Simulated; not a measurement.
# Y on Pd(110): change of the work function

Aim: the work function of Pd(110) at several coverages of Y (hollow site), and the dipole that each adsorbate carries.

Method: plane-wave DFT, PBE, built-in PAW, in the first sound run; inputs show where later runs differ.

## 1. The structure

The cell holds 5 atoms: 5 Pd. Its edges and angles: a = 3.890 Å, b = 2.751 Å, c = 23.501 Å, α = 90.0°, β = 90.0°, γ = 90.0°. Vacuum lies along c.

## 2. The clean slab

The bare slab comes first, as the zero from which every change is counted. The two lowest layers are held at bulk places and the upper ones relax. The dipole correction removes the false field that a one-sided slab makes across the periodic vacuum, so each face gets a flat vacuum level of its own.

The input, input.yaml:

```yaml
crystal:
  lattice:
    - [3.89, 0.0, 0.0]
    - [0.0, 2.7506453788, 0.0]
    - [0.0, 0.0, 23.5012907576]
  atoms:
    - { symbol: Pd, position: [0.0, 0.0, 0.3829576891] }
    - { symbol: Pd, position: [0.5, 0.5, 0.4414788446] }
    - { symbol: Pd, position: [0.0, 0.0, 0.5] }
    - { symbol: Pd, position: [0.5, 0.5, 0.5585211554] }
    - { symbol: Pd, position: [0.0, 0.0, 0.6170423109] }
kpoints:
  mp_grid: { grid: [8, 11, 1] }
hamiltonian:
  xc: pbe
scf:
  occupations: { method: fermi_dirac, width: 0.1 }
  convergence: { dr2_threshold: 1.0e-08 }
efield:
  axis: 3
  dipole_correction: true
  ramp_position: 0.97
  ramp_width: 0.06
relax:
  f_tol: 0.02
  max_steps: 60
  constraints: [{ sites: [0, 1] }]
output:
  write_potential: true
  write_density: true
  volumetric_format: npy
```

Started as:

```
$ dft run input.yaml --threads 4 --pin off --max-ram 12288MiB --backend cpu --events-out ev --progress --plain --runs-dir out
```

Numbers of over 12 decimals in the logs are rounded to 6 here.

The log of the run:

```text
Engine: dft, x86_64-unknown-linux-gnu
Pseudopotentials: kind: paw
Pseudopotential: Pd, paw, valence charge 18, recommended cutoff 420 eV (normal), Pd.paw
Functional definition: PBE
  parameter kappa = 0.804
  parameter beta = 0.066725
  exchange = pbe_x(kappa = kappa, mu = beta*pi^2/3)
  correlation = pbe_c(beta = beta)
Crystal: 5 atoms, lattice volume = 251.464 Å³
Basis set: ecut = 420 eV, 4931 PW (Γ), exchange–correlation on 54×40×320 points (8 copies of the dense FFT grid, shifted against one another)
Bands: 54, of which v1, the nominal top of the filled ones, is band 45 counted from 1 (44 counted from 0)
Symmetry: 4 space group operations
k-points: 30 of 88
Non-local potential: Pd, projectors of the file, l = 0: 2, l = 1: 2, l = 2: 2, l = 3: 1
PAW form: soft (Blöchl's): semilocal exchange-correlation on the pseudo side does not see the compensation charge
PAW one-centre angular grid: Pd, 590 points (default); XC on 64 Gauss nodes
Initial density: superposition of atomic densities (neutral atoms: chi_scale 0, normalization atom), corrected by the library's trained network
Initial wavefunctions: pseudopotential atomic-orbital guess
Functional: x = pbe(κ = 0.804, μ = 0.219515), c = pbe(β = 0.066725)
SCF iter   1: F=—  HF=-34862.256444 eV  |F-HF|=—  |Δ(HF+E_count)|=         —  Δρ=6.40e-3  dr2=4.72e-1  ethr=1.77e-3  p=0.000 e·Å  D=1.85e-13 V/Å  ΔV_dip=-0.00 eV  dr2_dipole=5.85e-8  V_vac-E_F(+/−)=4.53/4.53 eV  ⟨swp⟩=8.5  Hψ=6984  notcnv=0  defer=16
efield: sawtooth ramp at fractional position 0.9700 (set: `efield.ramp_position`, or a place that a band, a saddle search or an elastic batch's reference lends), width 0.0600; the density the first Hamiltonian is built on has a dipole p = 0.000 e·Å; the dipole correction subtracts the counter field D = 1.85e-13 V/Å, which shifts the + side's vacuum level by -0.00 eV against the − side's; the planar-averaged density in the ramp window peaks in size at 4.5e-7 e/Å³
preconditioner: auto → LDOS  [metal: Δε(μ)=0.021 eV  Ē_g=6.310 eV  σ=0.100 eV  W_gap=0.05  n_scr=44 (ndim 8)  ℏωp=16.6 eV  f_vac=0.641  D(μ)=10.49/eV (n_scr^D=76)  β→1.0]
SCF iter   2: F=—  HF=-34862.253741 eV  |F-HF|=—  |Δ(HF+E_count)|=   2.70e-3  Δρ=5.76e-3  dr2=1.03e-1  ethr=5.25e-4  p=-0.000 e·Å  D=-1.39e-5 V/Å  ΔV_dip=0.00 eV  dr2_dipole=3.99e-8  V_vac-E_F(+/−)=4.74/4.74 eV  ⟨swp⟩=3.4  Hψ=2818  notcnv=0  defer=41
SCF iter   3: F=—  HF=-34862.240471 eV  |F-HF|=—  |Δ(HF+E_count)|=   1.33e-2  Δρ=2.48e-3  dr2=5.61e-2  ethr=1.14e-4  p=-0.000 e·Å  D=-5.53e-6 V/Å  ΔV_dip=0.00 eV  dr2_dipole=2.03e-8  V_vac-E_F(+/−)=4.68/4.68 eV  ⟨swp⟩=2.0  Hψ=2519  notcnv=0  defer=41
SCF iter   4: F=—  HF=-34862.238497 eV  |F-HF|=—  |Δ(HF+E_count)|=   1.97e-3  Δρ=1.01e-3  dr2=4.04e-3  ethr=6.23e-5  p=0.000 e·Å  D=2.57e-7 V/Å  ΔV_dip=-0.00 eV  dr2_dipole=1.76e-9  V_vac-E_F(+/−)=4.71/4.71 eV  ⟨swp⟩=1.0  Hψ=1579  notcnv=0  defer=41
SCF iter   5: F=—  HF=-34862.238818 eV  |F-HF|=—  |Δ(HF+E_count)|=   3.22e-4  Δρ=3.70e-4  dr2=4.89e-4  ethr=4.49e-6  p=-0.000 e·Å  D=-1.30e-6 V/Å  ΔV_dip=0.00 eV  dr2_dipole=2.77e-10  V_vac-E_F(+/−)=4.72/4.72 eV  ⟨swp⟩=2.0  Hψ=2360  notcnv=0  defer=41
SCF iter   6: F=—  HF=-34862.238971 eV  |F-HF|=—  |Δ(HF+E_count)|=   1.53e-4  Δρ=1.59e-4  dr2=1.12e-4  ethr=5.43e-7  p=0.000 e·Å  D=5.60e-7 V/Å  ΔV_dip=-0.00 eV  dr2_dipole=3.51e-11  V_vac-E_F(+/−)=4.71/4.71 eV  ⟨swp⟩=2.0  Hψ=1893  notcnv=0  defer=41
SCF iter   7: F=—  HF=-34862.238983 eV  |F-HF|=—  |Δ(HF+E_count)|=   1.20e-5  Δρ=7.96e-5  dr2=2.86e-5  ethr=1.24e-7  p=-0.000 e·Å  D=-1.64e-7 V/Å  ΔV_dip=0.00 eV  dr2_dipole=1.98e-11  V_vac-E_F(+/−)=4.71/4.71 eV  ⟨swp⟩=1.7  Hψ=1849  notcnv=0  defer=41
SCF iter   8: F=—  HF=-34862.239018 eV  |F-HF|=—  |Δ(HF+E_count)|=   3.45e-5  Δρ=2.32e-5  dr2=2.40e-6  ethr=3.18e-8  p=0.000 e·Å  D=1.59e-7 V/Å  ΔV_dip=-0.00 eV  dr2_dipole=1.01e-12  V_vac-E_F(+/−)=4.71/4.71 eV  ⟨swp⟩=1.9  Hψ=1901  notcnv=0  defer=41
SCF iter   9: F=—  HF=-34862.239044 eV  |F-HF|=—  |Δ(HF+E_count)|=   2.59e-5  Δρ=8.62e-6  dr2=1.87e-7  ethr=2.67e-9  p=0.000 e·Å  D=3.57e-9 V/Å  ΔV_dip=-0.00 eV  dr2_dipole=3.10e-12  V_vac-E_F(+/−)=4.71/4.71 eV  ⟨swp⟩=2.2  Hψ=2383  notcnv=0  defer=38
SCF iter  10: F=—  HF=-34862.239044 eV  |F-HF|=—  |Δ(HF+E_count)|=   4.56e-8  Δρ=2.17e-6  dr2=1.17e-8  ethr=2.07e-10  p=0.000 e·Å  D=9.37e-9 V/Å  ΔV_dip=-0.00 eV  dr2_dipole=2.49e-13  V_vac-E_F(+/−)=4.71/4.71 eV  ⟨swp⟩=2.4  Hψ=2859  notcnv=0  defer=38
SCF iter  11: F=-34862.239044 eV  HF=-34862.239044 eV  |F-HF|=8.29e-9  |Δ(HF+E_count)|=   1.22e-8  Δρ=6.71e-7  dr2=1.46e-9  ethr=1.11e-11  p=0.000 e·Å  D=1.31e-8 V/Å  ΔV_dip=-0.00 eV  dr2_dipole=1.25e-13  V_vac-E_F(+/−)=4.71/4.71 eV  ⟨swp⟩=9.0  Hψ=10408  notcnv=0
SCF 1 converged in 11 iterations: F = -34862.239044 eV  dr2 = 1.46e-9
  greatest PAW one-centre occupation: 0.999 electrons in one spin orbital (limit 2), on the Pd atom at site 4 (counted from 0), in its partial waves of l = 0
relax step   1: F+E_penalty+E_count = -34862.23904369 eV  Δ(F+E_penalty+E_count) = +0.000e0 eV  max|allowed force component| = 6.576e-1 eV/Å  Δτ_max = 0.0000 Å  (11 SCF iters, accepted)
Initial density: handed on by an earlier stage of this run
Initial wavefunctions: those handed on with the density
iter 1 solved again at ethr=3.91e-4 eV; its pass at ethr=3.10e-3 eV (dr2=3.52e-1 eV) is discarded
SCF iter   1: F=—  HF=-34862.317539 eV  |F-HF|=—  |Δ(HF+E_count)|=         —  Δρ=9.05e-3  dr2=3.42e-1  ethr=3.91e-4  p=0.000 e·Å  D=8.64e-7 V/Å  ΔV_dip=-0.00 eV  dr2_dipole=5.16e-2  V_vac-E_F(+/−)=4.72/4.72 eV  ⟨swp⟩=1.6  Hψ=5974  notcnv=0  defer=41
efield: sawtooth ramp at fractional position 0.9700 (set: `efield.ramp_position`, or a place that a band, a saddle search or an elastic batch's reference lends), width 0.0600; the density the first Hamiltonian is built on has a dipole p = 0.000 e·Å; the dipole correction subtracts the counter field D = 8.64e-7 V/Å, which shifts the + side's vacuum level by -0.00 eV against the − side's; the planar-averaged density in the ramp window peaks in size at 2.1e-6 e/Å³
preconditioner: auto → LDOS  [metal: Δε(μ)=0.006 eV  Ē_g=6.359 eV  σ=0.100 eV  W_gap=0.02  n_scr=44 (ndim 8)  ℏωp=16.6 eV  f_vac=0.639  D(μ)=10.62/eV (n_scr^D=76)  β→1.0]
SCF iter   2: F=—  HF=-34862.325292 eV  |F-HF|=—  |Δ(HF+E_count)|=   7.75e-3  Δρ=6.67e-3  dr2=2.29e-1  ethr=3.80e-4  p=0.006 e·Å  D=4.51e-3 V/Å  ΔV_dip=-0.11 eV  dr2_dipole=1.91e-2  V_vac-E_F(+/−)=4.64/4.75 eV  ⟨swp⟩=2.4  Hψ=2830  notcnv=0  defer=41
[...]
SCF iter   9: F=—  HF=-34862.273719 eV  |F-HF|=—  |Δ(HF+E_count)|=   2.94e-5  Δρ=7.62e-6  dr2=4.59e-7  ethr=7.42e-9  p=-0.000 e·Å  D=-2.96e-4 V/Å  ΔV_dip=0.01 eV  dr2_dipole=2.85e-9  V_vac-E_F(+/−)=4.75/4.74 eV  ⟨swp⟩=1.9  Hψ=1954  notcnv=0  defer=42
SCF iter  10: F=—  HF=-34862.273719 eV  |F-HF|=—  |Δ(HF+E_count)|=   1.72e-7  Δρ=4.38e-6  dr2=1.43e-7  ethr=5.10e-10  p=-0.000 e·Å  D=-2.95e-4 V/Å  ΔV_dip=0.01 eV  dr2_dipole=2.69e-11  V_vac-E_F(+/−)=4.75/4.74 eV  ⟨swp⟩=2.2  Hψ=2254  notcnv=0  defer=42
SCF iter  11: F=—  HF=-34862.273719 eV  |F-HF|=—  |Δ(HF+E_count)|=   1.27e-7  Δρ=2.40e-6  dr2=3.82e-8  ethr=1.59e-10  p=-0.000 e·Å  D=-2.95e-4 V/Å  ΔV_dip=0.01 eV  dr2_dipole=1.33e-11  V_vac-E_F(+/−)=4.75/4.74 eV  ⟨swp⟩=1.2  Hψ=1596  notcnv=0  defer=42
SCF iter  12: F=-34862.273719 eV  HF=-34862.273719 eV  |F-HF|=5.13e-9  |Δ(HF+E_count)|=   2.64e-8  Δρ=7.13e-7  dr2=3.47e-9  ethr=1.11e-11  p=-0.000 e·Å  D=-2.92e-4 V/Å  ΔV_dip=0.01 eV  dr2_dipole=5.66e-11  V_vac-E_F(+/−)=4.75/4.74 eV  ⟨swp⟩=7.8  Hψ=10520  notcnv=0
SCF 2 converged in 12 iterations: F = -34862.273719 eV  dr2 = 3.47e-9
  greatest PAW one-centre occupation: 0.999 electrons in one spin orbital (limit 2), on the Pd atom at site 0 (counted from 0), in its partial waves of l = 0
relax step   2: F+E_penalty+E_count = -34862.27371914 eV  Δ(F+E_penalty+E_count) = -3.468e-2 eV  max|allowed force component| = 7.142e-2 eV/Å  Δτ_max = 0.1525 Å  (12 SCF iters, accepted)
SCF iter   1: F=—  HF=-34862.276990 eV  |F-HF|=—  |Δ(HF+E_count)|=         —  Δρ=1.85e-3  dr2=7.14e-3  ethr=1.63e-4  p=-0.000 e·Å  D=-2.92e-4 V/Å  ΔV_dip=0.01 eV  dr2_dipole=3.55e-5  V_vac-E_F(+/−)=4.74/4.74 eV  ⟨swp⟩=3.0  Hψ=3259  notcnv=0  defer=42
efield: sawtooth ramp at fractional position 0.9700 (set: `efield.ramp_position`, or a place that a band, a saddle search or an elastic batch's reference lends), width 0.0600; the density the first Hamiltonian is built on has a dipole p = -0.000 e·Å; the dipole correction subtracts the counter field D = -2.92e-4 V/Å, which shifts the + side's vacuum level by +0.01 eV against the − side's; the planar-averaged density in the ramp window peaks in size at 2.6e-6 e/Å³
preconditioner: auto → LDOS  [metal: Δε(μ)=0.005 eV  Ē_g=6.367 eV  σ=0.100 eV  W_gap=0.01  n_scr=44 (ndim 8)  ℏωp=16.6 eV  f_vac=0.639  D(μ)=10.76/eV (n_scr^D=76)  β→1.0]
SCF iter   2: F=—  HF=-34862.276922 eV  |F-HF|=—  |Δ(HF+E_count)|=   6.78e-5  Δρ=1.29e-3  dr2=1.04e-2  ethr=7.94e-6  p=-0.002 e·Å  D=-1.55e-3 V/Å  ΔV_dip=0.04 eV  dr2_dipole=1.40e-3  V_vac-E_F(+/−)=4.77/4.74 eV  ⟨swp⟩=3.2  Hψ=3623  notcnv=0  defer=42
SCF iter   3: F=—  HF=-34862.275043 eV  |F-HF|=—  |Δ(HF+E_count)|=   1.88e-3  Δρ=3.58e-4  dr2=4.74e-4  ethr=7.94e-6  p=-0.000 e·Å  D=-1.86e-4 V/Å  ΔV_dip=0.00 eV  dr2_dipole=5.16e-9  V_vac-E_F(+/−)=4.74/4.73 eV  ⟨swp⟩=2.0  Hψ=2494  notcnv=0  defer=42
SCF iter   4: F=—  HF=-34862.274964 eV  |F-HF|=—  |Δ(HF+E_count)|=   7.85e-5  Δρ=2.04e-4  dr2=1.36e-4  ethr=5.26e-7  p=-0.000 e·Å  D=-3.28e-4 V/Å  ΔV_dip=0.01 eV  dr2_dipole=1.76e-6  V_vac-E_F(+/−)=4.74/4.74 eV  ⟨swp⟩=2.7  Hψ=2935  notcnv=0  defer=42
SCF iter   5: F=—  HF=-34862.274942 eV  |F-HF|=—  |Δ(HF+E_count)|=   2.28e-5  Δρ=7.27e-5  dr2=2.22e-5  ethr=1.51e-7  p=-0.001 e·Å  D=-4.09e-4 V/Å  ΔV_dip=0.01 eV  dr2_dipole=1.13e-8  V_vac-E_F(+/−)=4.74/4.73 eV  ⟨swp⟩=2.0  Hψ=2298  notcnv=0  defer=42
SCF iter   6: F=—  HF=-34862.274971 eV  |F-HF|=—  |Δ(HF+E_count)|=   2.91e-5  Δρ=4.36e-5  dr2=7.91e-6  ethr=2.47e-8  p=-0.001 e·Å  D=-3.79e-4 V/Å  ΔV_dip=0.01 eV  dr2_dipole=7.47e-8  V_vac-E_F(+/−)=4.74/4.73 eV  ⟨swp⟩=2.4  Hψ=2378  notcnv=0  defer=42
SCF iter   7: F=—  HF=-34862.274994 eV  |F-HF|=—  |Δ(HF+E_count)|=   2.29e-5  Δρ=1.02e-5  dr2=4.08e-7  ethr=8.79e-9  p=-0.001 e·Å  D=-4.32e-4 V/Å  ΔV_dip=0.01 eV  dr2_dipole=1.33e-8  V_vac-E_F(+/−)=4.74/4.73 eV  ⟨swp⟩=2.1  Hψ=2265  notcnv=0  defer=42
SCF iter   8: F=—  HF=-34862.274994 eV  |F-HF|=—  |Δ(HF+E_count)|=   2.94e-7  Δρ=3.24e-6  dr2=3.94e-8  ethr=4.53e-10  p=-0.001 e·Å  D=-4.32e-4 V/Å  ΔV_dip=0.01 eV  dr2_dipole=8.15e-9  V_vac-E_F(+/−)=4.74/4.73 eV  ⟨swp⟩=2.3  Hψ=2213  notcnv=0  defer=42
SCF iter   9: F=—  HF=-34862.274994 eV  |F-HF|=—  |Δ(HF+E_count)|=   1.58e-7  Δρ=1.49e-6  dr2=1.07e-8  ethr=1.11e-11  p=-0.001 e·Å  D=-4.26e-4 V/Å  ΔV_dip=0.01 eV  dr2_dipole=5.97e-10  V_vac-E_F(+/−)=4.74/4.73 eV  ⟨swp⟩=9.5  Hψ=10850  notcnv=0
SCF iter  10: F=-34862.274994 eV  HF=-34862.274994 eV  |F-HF|=5.16e-9  |Δ(HF+E_count)|=   6.98e-9  Δρ=5.48e-7  dr2=1.99e-9  ethr=1.11e-11  p=-0.001 e·Å  D=-4.25e-4 V/Å  ΔV_dip=0.01 eV  dr2_dipole=6.21e-12  V_vac-E_F(+/−)=4.74/4.73 eV  ⟨swp⟩=8.2  Hψ=9974  notcnv=0
SCF 3 converged in 10 iterations: F = -34862.274994 eV  dr2 = 1.99e-9
relax step   3: F+E_penalty+E_count = -34862.27499402 eV  Δ(F+E_penalty+E_count) = -1.275e-3 eV  max|allowed force component| = 5.832e-3 eV/Å  Δτ_max = 0.0262 Å  (10 SCF iters, accepted)
NSCF: frozen V_eff on 30 k-points
the band table was solved once a step of the walk had ended and its energy, with any forces and stress, was formed, with the checks that follow a solve (8872 applications of the Hamiltonian). They found nothing against the state; the energy, forces and stress were not computed again (output.eigenvalues in the input reference)
SCF converged after 10 iterations
Free energy (F): -34862.274994 eV
Harris-Foulkes:  -34862.274994 eV  (|F-HF|=5.16e-9)
Internal energy: -34861.935750 eV  (E = F + TS)
E sigma→0 (E₀):  -34862.105372 eV
Entropy (-TS):   -0.339244 eV (-67.849 meV/atom)
Fermi energy:    2.452865 eV
Dipole field:    D = -0.000422 V/Å  (p = -0.000587 e·Å, saw-weighted, corrected)
Work function:   Φ+ = 4.7445 eV   Φ− = 4.7346 eV
Levels:          The Fermi level and band energies are counted from a zero that moves with the ramp; work functions are not
--- Per-component energies (eV) ---
  E_band       = -2215.383082
  E_kinetic    = 2566.938577
  E_local      = -142554.561226  (includes V_loc(G=0)·N_el)
  E_nonlocal   = 1088.894285
  E_hartree    = 69693.127729
  E_xc         = -839.426165
  E_vxc        = -1052.487244  (∫ρ·V_xc dr)
  E_paw        = -18753.272433  (= ΣΔE_a)
  E_vpaw       = -1650.419365  (= ΣTr[D̂ρ^β])
  E_aug_tail   = 0.001099  (compensation charges beyond the density's cutoff)
  E_efield     = 0.000000  (sawtooth field / dipole correction)
  E_vefield    = 0.001641  (∫n·V_field dr)
  E_ewald      = 53936.362383
  E_smearing   = -0.339244  (= −TS)
  E_closure    = 0.000000  (closes the sum)
  Σ components = -34862.274994   (vs F -34862.274994, Δ=0.00e0)
--- Forces (eV/Å), atoms counted from 1 ---
  atom   1  Pd     0.00000000     0.00000000     0.28079734
  atom   2  Pd     0.00000000    -0.00000000    -0.28009821
  atom   3  Pd     0.00000000    -0.00000000    -0.00521323
  atom   4  Pd     0.00000000     0.00000000     0.00583231
  atom   5  Pd     0.00000000    -0.00000000    -0.00131888
  max |Σ_I F_I| component: 6.76e-7 eV/Å
--- Band table (eV; the first three rows and the last of 30) ---
  k-point 0: bands = [... 41 lower, 1.7533, 1.8129, 2.1480, 2.2735, 2.3522, 2.6677, 2.7296, 4.6446, ... 5 higher]
  k-point 1: bands = [... 41 lower, 1.7873, 1.8038, 1.9218, 2.1834, 2.4387, 2.5630, 2.8635, 4.8325, ... 5 higher]
  k-point 2: bands = [... 41 lower, 1.7681, 1.7752, 1.8541, 2.1264, 2.3249, 2.6852, 3.2303, 5.3569, ... 5 higher]
  k-point 29: bands = [... 41 lower, 2.3829, 2.3889, 2.4373, 2.5041, 4.6424, 4.8891, 6.9824, 7.5247, ... 5 higher]
--- Relaxed structure (3 steps of the walk, 3 accepted, 0 SCFs on fresh bases) ---
  F+E_penalty+E_count = -34862.27499402 eV   max|allowed force component| = 5.832e-3 eV/Å
  atoms:
    - { symbol: Pd, position: [0.0, 0.0, 0.382958] }
    - { symbol: Pd, position: [0.5, 0.500000, 0.441479] }
    - { symbol: Pd, position: [0.0, 8.282456908963442e-19, 0.501746] }
    - { symbol: Pd, position: [0.5, 0.500000, 0.563897] }
    - { symbol: Pd, position: [0.0, 9.758780629481363e-19, 0.619100] }
```

It took 39 s on 4 threads of Intel Xeon Platinum 8259CL at 2.50GHz (Skylake/Cascade Lake), shared host; peak memory 0.79 GiB; 2.4 min of CPU time.

Relaxation path:

| step | energy less that of the first step (eV) | largest force component (eV/Å) |
| --- | --- | --- |
| 1 | 0.0000 | 0.6576 |
| 2 | -0.0347 | 0.0714 |
| 3 | -0.0359 | 0.0058 |

The run keeps the 4 symmetry operations that it works with, so distortions that break them were not tested.

The atoms that moved most (Å):

| atom | dx | dy | dz | length |
| --- | --- | --- | --- | --- |
| Pd4 | 0.000 | 0.000 | 0.126 | 0.126 |
| Pd5 | 0.000 | 0.000 | 0.048 | 0.048 |
| Pd3 | 0.000 | 0.000 | 0.041 | 0.041 |

Final coordinates:

```xyz
5
Lattice="3.8900 0.0000 0.0000 0.0000 2.7506 0.0000 0.0000 0.0000 23.5013" Properties=species:S:1:pos:R:3
Pd    0.0000    0.0000    9.0000
Pd    1.9450    1.3753   10.3753
Pd    0.0000    0.0000   11.7917
Pd    1.9450    1.3753   13.2523
Pd    0.0000    0.0000   14.5496
```

This step gave:

- energy at zero smearing: -34862.1054 eV
- work function, upper face: 4.744 eV
- dipole along the normal: -5.87e-4 e·Å

Running mean over 1.375 Å of the planar mean; the ramp of the sawtooth is left out. The electron's electrostatic potential energy less the Fermi level by z:

z (Å), electron's electrostatic potential energy less the Fermi level (eV) and a bar from the least value:
```
      3.0       4.73 ##############################
      3.5       4.73 ##############################
      4.0       4.73 ##############################
      4.5       4.73 ##############################
      5.0       4.73 ##############################
      5.5       4.73 ##############################
      6.0       4.72 ##############################
      6.5       4.67 ##############################
      7.0       4.49 #############################
      7.5       3.76 ############################
      8.0       0.92 ######################
      8.5      -3.84 ###########
      9.0      -7.21 ####
      9.5      -8.17 ##
     10.0      -8.35 #
     10.5      -8.30 ##
     11.0      -8.17 ##
     11.5      -8.19 ##
     12.0      -8.01 ##
     12.5      -7.76 ###
     13.0      -8.16 ##
     13.5      -8.90 
     14.0      -9.01 
     14.5      -7.84 ###
     15.0      -4.39 ##########
     15.5       0.48 #####################
     16.0       3.61 ############################
     16.5       4.47 #############################
     17.0       4.67 ##############################
     17.5       4.73 ##############################
     18.0       4.74 ##############################
     18.5       4.74 ##############################
     19.0       4.74 ##############################
     19.5       4.74 ##############################
     20.0       4.74 ##############################
     20.5       4.74 ##############################
```

The relaxation took 3 steps and lowered the energy by 0.036 eV; the largest force on the free atoms ends at 0.0058 eV/Å.

The work function of the upper face is 4.74 eV.

(Continued in part 2 of 5.)

[Logs are printed without paths, hosts, clocks, repeated set-up lines and the standing remarks that a program may print on its own settings, such as how far it seeks lower states.]

[Hosts, paths, dates, database ids (printed as entryN), source tags and the programs' standing remarks are cut or masked in the printed files.]

[Maps of the electrostatic potential energy from the program leave out the sawtooth potential of an applied field or a dipole correction, so their vacuum need not be flat; planar profiles and work functions include it.]
